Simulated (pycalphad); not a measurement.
Source of the numbers: pycalphad with the COST 507 light-alloy database (1999); pressure 1 atm. The database dates from 1999; later assessments differ in places, in temperatures and in the compounds included.

Task: How does the equilibrium phase assembly of Al-12.51Zn-27.13Sn (wt.%) change on cooling from 1100 K to 360 K?

Result: 
```
T (K)             phases above               phases below
-----  -----------------------  -------------------------
871.1                   liquid               fcc + liquid
479.9             fcc + liquid    fcc + hcp (Zn) + liquid
470.6  fcc + hcp (Zn) + liquid  bct (Sn) + fcc + hcp (Zn)
```
Changes were sought between steps of 20 K, so a narrower field can be missed.
